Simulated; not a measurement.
## Gaps and decay in KF/AgCl stacks

Wanted: band edges and complex bands along the stacking of KF/AgCl. The crystals are KF rock salt(001) and AgCl rock salt(001), on a common net of side 3.833 Å (+0.0 % and -3.4 % against typed lattice constants near PBE's). Layer spacings come from each crystal relaxed along the normal on that net, and the joins take the mean spacing. The stacks are then relaxed. The first steps treat the bulk crystals alone. r2SCAN has lattice constants of its own, so the true strain differs.

Program: an electronic-structure code. Level of theory: r2SCAN DFT, plane waves, PAW files, in the first sound run; inputs show where later runs differ. Results are calculated unless marked as measured.

This is a report of a sequence of runs, with most program output left out.

### 1. The starting structure

It takes space group Fm-3m (No. 225, cubic). Conventional cell: a = 5.420 Å, b = 5.420 Å, c = 5.420 Å, α = 90.00°, β = 90.00°, γ = 90.00°. F has 6 K at 2.71 Å nearest. Nearest to K lie 6 F at 2.71 Å. Farther neighbours and most contacts between anions are not listed.

### 2. Relaxing along the normal, strain 0.0001, crystal KF rock salt(001)

The crystal is held to the common net and relaxed along the normal.

File input.yaml:

```yaml
crystal:
  lattice:
    - [3.833, 0.0, 0.0]
    - [0.0, 3.833, 0.0]
    - [0.0, 0.0, 5.4195235908]
  atoms:
    - { symbol: F, position: [0.0, 0.0, 0.0] }
    - { symbol: K, position: [0.5, 0.5, 0.0] }
    - { symbol: F, position: [0.5, 0.5, 0.5] }
    - { symbol: K, position: [0.0, 0.0, 0.5] }
kpoints:
  mp_grid: { grid: [6, 6, 4] }
scf:
  occupations: { method: fixed }
  max_iter: 120
hamiltonian:
  xc: r2scan
output: {}
relax:
  f_tol: 0.01
  max_steps: 40
  cell: { fix: [a, b, angles] }
```

Started as:

```sh
dft run input.yaml --threads 4 --pin off --max-ram 10240MiB --backend cpu --events-out ev --progress --plain --runs-dir out
```

Elapsed: 6 s, on 4 threads of Arm Neoverse V2, shared host; peak memory 0.53 GiB.

Relaxation path:

```
step  energy less that of the first step (eV)  largest force component (eV/Å)  pressure (GPa)  volume (Å³)
   1                                   0.0000                          0.0000           -1.75        79.62
   2                                  -0.0121                          0.0000           -1.09        77.87
   3                                  -0.0124                          0.0000           -0.94        77.53
   4                                  -0.0124                          0.0000           -0.96        77.58
  5*                                  -0.0117                          0.0000           -0.96        77.58
```

Relaxation steps marked * repeat the geometry before them on a plane-wave basis chosen anew for their cell, so energy and pressure can jump there.

Forces are held to the 32 operations that the run works with; a distortion that breaks them can't arise in this run.

```
     cell as run  before  after  change
           a (Å)   3.833  3.833  +0.0 %
           b (Å)   3.833  3.833  +0.0 %
           c (Å)   5.420  5.281  -2.6 %
volume (Å³/atom)   19.91  19.40  -2.6 %
```

Final coordinates:

```xyz
4
Lattice="3.8330 0.0000 0.0000 0.0000 3.8330 0.0000 0.0000 0.0000 5.2808" Properties=species:S:1:pos:R:3 pbc="T T T"
F     0.0000    0.0000    0.0000
K     1.9165    1.9165    0.0000
F     1.9165    1.9165    2.6404
K     0.0000    0.0000    2.6404
```

This step gave:

```
free energy  : -4710.3696 eV
Fermi energy : 0.8298 eV
pressure     : -0.9562 GPa
```

### 3. The bulk crystal and its band edges, strain 0.0001, crystal KF rock salt(001)

The band edges of this cell are searched, off the mesh as well.

File input.yaml:

```yaml
crystal:
  lattice:
    - [3.833, 0.0, 0.0]
    - [0.0, 3.833, 0.0]
    - [0.0, 0.0, 5.2807891145]
  atoms:
    - { symbol: F, position: [0.0, 0.0, 0.0] }
    - { symbol: K, position: [0.5, 0.5, 0.0] }
    - { symbol: F, position: [0.5, 0.5, 0.5] }
    - { symbol: K, position: [0.0, 0.0, 0.5] }
kpoints:
  mp_grid: { grid: [6, 6, 6] }
  band_path: { path: [VBM, CBM], npoints: 24 }
scf:
  occupations: { method: fixed }
  max_iter: 120
hamiltonian:
  xc: r2scan
output:
  eigenvalues: true
checkpoint:
  write: KF.run
  compress: false
  write_wavefunctions: false
```

Wall time 4.4 s (4 threads); peak memory 0.48 GiB.

This step gave:

- Fermi energy: 0.8300 eV
- gap on the k-mesh: 6.711 eV
- gap on path: 6.711 eV, by band count; negative where bands overlap
- edge places on path: 0, 0 1/A along the path

Levels at VBM (eV): -0.19, -0.10, -0.10, -0.04, -0.04, 0.00, 6.71.

The searched edges give 6.71 eV, as on the mesh.

### 4. Relaxing along the normal, strain -0.0337, crystal AgCl rock salt(001)

System of this step: AgCl. The structure is tetragonal, space group I4/mmm (No. 139). The conventional cell has a = 3.833 Å, b = 3.833 Å, c = 5.743 Å, α = 90.00°, β = 90.00°, γ = 90.00°. Cl has 6 Ag at 2.71 to 2.87 Å nearest. Ag has 6 Cl at 2.71 to 2.87 Å nearest. Farther neighbours and most contacts between anions are not listed.

File input.yaml:

```yaml
crystal:
  lattice:
    - [3.833, 0.0, 0.0]
    - [0.0, 3.833, 0.0]
    - [0.0, 0.0, 5.7425235908]
  atoms:
    - { symbol: Cl, position: [0.0, 0.0, 0.0] }
    - { symbol: Ag, position: [0.5, 0.5, 0.0] }
    - { symbol: Cl, position: [0.5, 0.5, 0.5] }
    - { symbol: Ag, position: [0.0, 0.0, 0.5] }
kpoints:
  mp_grid: { grid: [6, 6, 4] }
scf:
  occupations: { method: fixed }
  max_iter: 120
hamiltonian:
  xc: r2scan
output: {}
relax:
  f_tol: 0.01
  max_steps: 40
  cell: { fix: [a, b, angles] }
```

Run time: 7.5 s. Hardware: 4 threads; peak memory 0.59 GiB.

Step by step:

```
step  energy less that of the first step (eV)  largest force component (eV/Å)  pressure (GPa)  volume (Å³)
   1                                   0.0000                          0.0000            0.87        84.37
   2                                  -0.0009                          0.0000            1.08        83.95
   3                                  -0.0011                          0.0000            1.21        83.72
  4*                                  -0.0009                          0.0000            1.21        83.72
```

Relaxation steps marked * repeat the geometry before them on a plane-wave basis chosen anew for their cell, so energy and pressure can jump there.

Forces are held to the 32 operations that the run works with; a distortion that breaks them can't arise in this run.

```
conventional cell, symmetrised  before  after  change
                         a (Å)   3.833  3.833  +0.0 %
                         b (Å)   3.833  3.833  +0.0 %
                         c (Å)   5.743  5.698  -0.8 %
              volume (Å³/atom)   21.09  20.93  -0.8 %
```

The relaxed structure:

```xyz
4
Lattice="3.8330 0.0000 0.0000 0.0000 3.8330 0.0000 0.0000 0.0000 5.6983" Properties=species:S:1:pos:R:3 pbc="T T T"
Cl    0.0000    0.0000    0.0000
Ag    1.9165    1.9165    0.0000
Cl    1.9165    1.9165    2.8492
Ag    0.0000    0.0000    2.8492
```

This step gave:

```
free energy  : -17377.4734 eV
Fermi energy : 8.292 eV
pressure     : 1.211 GPa
```

### 5. The bulk crystal and its band edges, strain -0.0337, crystal AgCl rock salt(001)

The band edges of the next crystal.

Edit input.yaml of step 4 so:

```diff
@@ -4,3 +4,3 @@
     - [0.0, 3.833, 0.0]
-    - [0.0, 0.0, 5.7425235908]
+    - [0.0, 0.0, 5.6983498732]
   atoms:
@@ -12,2 +12,3 @@
   mp_grid: { grid: [6, 6, 4] }
+  band_path: { path: [VBM, CBM], npoints: 24 }
 scf:
@@ -17,6 +18,7 @@
   xc: r2scan
-output: {}
-relax:
-  f_tol: 0.01
-  max_steps: 40
-  cell: { fix: [a, b, angles] }
+output:
+  eigenvalues: true
+checkpoint:
+  write: AgCl.run
+  compress: false
+  write_wavefunctions: false
```

Wall time 7.4 s (4 threads); peak memory 0.54 GiB; 28 s of CPU time.

This step gave:

| Item | Value |
| --- | --- |
| gap on the k-mesh | 1.317 eV |
| gap on path | 1.317 eV, by band count; negative where bands overlap |
| edge places on path | 0, 0.9878 1/A along the path |

Electronic bands along the path, in eV, zero at the Fermi level (highest filled level under fixed occupations); v1 is the highest filled band, c1 the lowest empty one:

```
  point     v4     v3     v2     v1    c1    c2    c3    c4
    VBM  -0.35  -0.35   0.00   0.00  4.50  4.50  7.18  7.18
halfway  -1.31  -1.10  -1.09  -0.93  3.35  4.47  6.85  8.08
    CBM  -2.51  -2.23  -2.23  -2.11  1.32  2.82  8.32  8.85
```

The searched edges give 1.32 eV, as on the mesh.

### 6. Relaxing the interfaces, stack KF 4 / AgCl 4, atomic layers of each crystal 4×4

System of this step: KF (4) / AgCl (4). The cell holds 16 atoms: 4 F, 4 K, 4 Cl and 4 Ag. Cell: a = 3.833 Å, b = 3.833 Å, c = 21.958 Å, α = 90.0°, β = 90.0°, γ = 90.0°. Regions: 0: KF, 8 atoms (4 F and 4 K); 1: AgCl, 8 atoms (4 Cl and 4 Ag). The structure's axis is c.

The stack is relaxed at a fixed cell, since the spacings at the joins were only estimated. The total length stays as laid.

File input.yaml:

```yaml
crystal:
  lattice:
    - [3.833, 0.0, 0.0]
    - [0.0, 3.833, 0.0]
    - [0.0, 0.0, 21.9582779754]
  atoms:
    - { symbol: F, position: [0.0, 0.0, 0.0] }
    - { symbol: K, position: [0.5, 0.5, 0.0] }
    - { symbol: F, position: [0.5, 0.5, 0.1202459756] }
    - { symbol: K, position: [0.0, 0.0, 0.1202459756] }
    - { symbol: F, position: [0.0, 0.0, 0.2404919512] }
    - { symbol: K, position: [0.5, 0.5, 0.2404919512] }
    - { symbol: F, position: [0.5, 0.5, 0.3607379267] }
    - { symbol: K, position: [0.0, 0.0, 0.3607379267] }
    - { symbol: Cl, position: [0.0, 0.0, 0.4857379267] }
    - { symbol: Ag, position: [0.5, 0.5, 0.4857379267] }
    - { symbol: Cl, position: [0.5, 0.5, 0.6154919512] }
    - { symbol: Ag, position: [0.0, 0.0, 0.6154919512] }
    - { symbol: Cl, position: [0.0, 0.0, 0.7452459756] }
    - { symbol: Ag, position: [0.5, 0.5, 0.7452459756] }
    - { symbol: Cl, position: [0.5, 0.5, 0.875] }
    - { symbol: Ag, position: [0.0, 0.0, 0.875] }
kpoints:
  mp_grid: { grid: [6, 6, 2] }
scf:
  occupations: { method: fixed }
  max_iter: 120
hamiltonian:
  xc: r2scan
output:
  eigenvalues: false
  forces: true
relax:
  f_tol: 0.02
  max_steps: 40
```

The job ended after 80 s (4 threads; peak memory 1.9 GiB).

The steps of the relaxation:

```
step  energy less that of the first step (eV)  largest force component (eV/Å)
   1                                   0.0000                          0.8830
   2                                  -0.0589                          0.7097
   3                                  -0.1459                          0.3934
   4                                  -0.1902                          0.0216
   5                                  -0.1902                          0.0214
   6                                  -0.1908                          0.0073
```

Forces are held to the 16 operations that the run works with; a distortion that breaks them can't arise in this run.

The atoms that moved most (Å):

```
atom     dx     dy      dz  length
 Cl9  0.000  0.000   0.134   0.134
Cl15  0.000  0.000  -0.134   0.134
Ag14  0.000  0.000  -0.104   0.104
Ag12  0.000  0.000   0.104   0.104
Ag16  0.000  0.000   0.097   0.097
Ag10  0.000  0.000  -0.097   0.097
  K2  0.000  0.000   0.076   0.076
  K8  0.000  0.000  -0.076   0.076
```

Numbers from this step:

```yaml
free_energy: -44175.3950 eV
fermi_energy: 6.254 eV
```

The largest force component on a free atom ends at 0.0073 eV/Å.

### 7. Band edges of the superlattice, atomic layers of each crystal 4×4, k-mesh 6×6×2

The band edges of this cell are searched, off the mesh as well. The next step's energy window follows from its gap.

File input.yaml:

```yaml
crystal:
  lattice:
    - [3.833, 0.0, 0.0]
    - [0.0, 3.833, 0.0]
    - [0.0, 0.0, 21.9582779754]
  atoms:
    - { symbol: F, position: [0.0, 0.0, -3.91689e-05] }
    - { symbol: K, position: [0.5, 0.5, 0.0034588111] }
    - { symbol: F, position: [0.5, 0.5, 0.1217310945] }
    - { symbol: K, position: [0.0, 0.0, 0.1202121448] }
    - { symbol: F, position: [0.0, 0.0, 0.2390068322] }
    - { symbol: K, position: [0.5, 0.5, 0.2405257819] }
    - { symbol: F, position: [0.5, 0.5, 0.3607770957] }
    - { symbol: K, position: [0.0, 0.0, 0.3572791156] }
    - { symbol: Cl, position: [0.0, 0.0, 0.4918336929] }
    - { symbol: Ag, position: [0.5, 0.5, 0.4813185207] }
    - { symbol: Cl, position: [0.5, 0.5, 0.6138409484] }
    - { symbol: Ag, position: [0.0, 0.0, 0.6202481165] }
    - { symbol: Cl, position: [0.0, 0.0, 0.7468969783] }
    - { symbol: Ag, position: [0.5, 0.5, 0.7404898103] }
    - { symbol: Cl, position: [0.5, 0.5, 0.8689042339] }
    - { symbol: Ag, position: [0.0, 0.0, 0.879419406] }
kpoints:
  mp_grid: { grid: [6, 6, 2] }
  band_path: { path: [VBM, CBM], npoints: 24 }
scf:
  occupations: { method: fixed }
  max_iter: 120
hamiltonian:
  xc: r2scan
output:
  eigenvalues: true
  write_potential: true
  write_density: true
  volumetric_format: npy
  elf: true
```

Run time: 3.2 min. Hardware: 4 threads; peak memory 2.1 GiB.

Numbers from this step:

```
gap on the k-mesh   : 1.540 eV
gap on path         : 1.540 eV, by band count; negative where bands overlap
edge places on path : 0, 0.8076 1/A along the path
```

The electronic bands at the labelled points (eV, zero at the Fermi level (highest filled level under fixed occupations); v1 is the highest filled band, c1 the lowest empty one):

```
  point     v4     v3     v2     v1    c1    c2    c3    c4
    VBM  -0.29  -0.29   0.00   0.00  4.65  4.70  5.06  5.17
halfway  -1.12  -1.02  -0.92  -0.83  3.05  3.30  3.87  4.44
    CBM  -1.97  -1.97  -1.88  -1.44  1.54  2.16  3.08  3.25
```

Electrostatic potential energy in the ca plane at fractional y = 0.000, with atoms of F and K and Cl and Ag within 0.2 Å of it. With pseudopotentials it is smooth inside the atoms' cores, unlike the true potential.

Ten even steps from '0' (-41 eV) to '9' (11 eV), each cell a mean:
```
79962003799720038985212489830017997311369972
99986346899963479997544799974369998644589998
99998888999998899999888999999899999888899999
99999999999999999999999999999999999999999999
99999999999999999999999999999999999999999999
99999999999999999999999999999999999999999999
99999999999999999999999999999999999999999999
99987668999987789998666899987789999766799999
99974115899840158996323589851038997422479994
69961002799710027984211489820016996311269961
```
Columns run along c (16.0 Å, from fractional 0.27 to 1.00 of the cell; values clipped at the 3rd and 97th percentile), rows up along a (3.8 Å). Atoms in or near the plane, at fractional coordinates: F at (0.00, 0.00), K at (0.36, 0.00), Cl at (0.49, 0.00), Ag at (0.62, 0.00), Cl at (0.75, 0.00), Ag at (0.88, 0.00).

ELF in the ca plane at fractional y = 0.000, with atoms of F and K and Cl and Ag within 0.2 Å of it. It is the smooth field of the valence electrons, not physical close to the nuclei.

Ten even steps from '0' (0.00) to '9' (0.87), each cell a mean:
```
79713998994179788317989961499769931468752179
98501899982058987205999940389999821245531159
54200367630024553001576410157887510112210026
00000000000000000000000000012332100000000001
00000000000000000000000000000000000000000000
00000000000000000000000000000110000000000000
22100123210012221000233100135665200011110013
76400689861046775103899720279999710134421148
99612999993069998317999950499889931357652169
68713996894178679318977971499449941479863179
```
Columns run along c (16.0 Å, from fractional 0.00 to 0.73 of the cell), rows up along a (3.8 Å). Atoms in or near the plane, at fractional coordinates: K at (0.12, 0.00), F at (0.24, 0.00), K at (0.36, 0.00), Cl at (0.49, 0.00), Ag at (0.62, 0.00).

Valence density in the ca plane at fractional y = 0.000, with atoms of F and K and Cl and Ag within 0.2 Å of it. It is the smooth field of the valence electrons, not physical close to the nuclei.

Ten steps, logarithmic in the rise over the least value, from '0' (0 e/Å³) to '9' (19 e/Å³), each cell a mean:
```
41135665211344443125898621344443113799741147
21024553101234432113566311234432102466420124
00001221000122211001222100112221000122100001
00000000000001000000000000001100000000000000
00000000000000000000000000000000000000000000
00000000000000000000000000000000000000000000
00000100000011110000111000011110000111100000
10012332000123321002344210123331001344310012
31125664201244442114787521244443113688631136
52136665311342343126899621343243114799841258
```
Columns run along c (16.0 Å, from fractional 0.27 to 1.00 of the cell), rows up along a (3.8 Å). Atoms in or near the plane, at fractional coordinates: F at (0.00, 0.00), K at (0.36, 0.00), Cl at (0.49, 0.00), Ag at (0.62, 0.00), Cl at (0.75, 0.00), Ag at (0.88, 0.00).

The searched edges give 1.54 eV, as on the mesh.

(Continued in part 2 of 3.)

[Logs are printed without paths, hosts, clocks, repeated set-up lines and the standing remarks that a program may print on its own settings, such as how far it seeks lower states.]

[Hosts, paths, dates, database ids (printed as entryN), source tags and the programs' standing remarks are cut or masked in the printed files.]
